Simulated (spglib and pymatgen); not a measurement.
Simulated powder pattern, Cu Kα, λ = 1.54184 Å (kinematic, ideal powder, no thermal factors, no anomalous dispersion; the 14 strongest lines at most, above 1 %, up to 2θ = 90°):

```csv
2θ (°),I/Imax (%)
16.28,11
32.91,35
33.21,26
41.60,52
42.09,100
47.45,19
50.29,40
51.56,15
59.33,23
62.71,17
65.09,9.5
78.77,8.2
84.91,12
87.38,9.5
```

**Question.** Which structure gives this pattern?
(A) Y(Co2B)6, R-3m, hexagonal axes (No. 166), a = b = 9.3452 Å, c = 7.3552 Å, α = β = 90.00°, γ = 120.00°
(B) Y12Co5Bi, Immm (No. 71), a = 9.4928 Å, b = 9.5801 Å, c = 9.9346 Å, α = β = γ = 90.00°
(C) Y(CoB)4, P4₂/nmc, origin choice 1 (No. 137), a = b = 4.9989 Å, c = 6.9797 Å, α = β = γ = 90.00°
(D) Y3Ni13B2, P6/mmm (No. 191), a = b = 4.9326 Å, c = 10.8520 Å, α = β = 90.00°, γ = 120.00°

**Answer.** A, Y(Co2B)6, R-3m, hexagonal axes (No. 166), a = b = 9.3452 Å, c = 7.3552 Å, α = β = 90.00°, γ = 120.00°

Other candidates: Y3Ni13B2, DFT-relaxed, Materials Project mp-567863; Y(CoB)4, DFT-relaxed, Materials Project mp-1105964; Y12Co5Bi, DFT-relaxed, Materials Project mp-1207809.

Coordinates from mp-1188251 of the Materials Project (computed, not measured). Worked out with spglib and pymatgen to 0.01 Å.
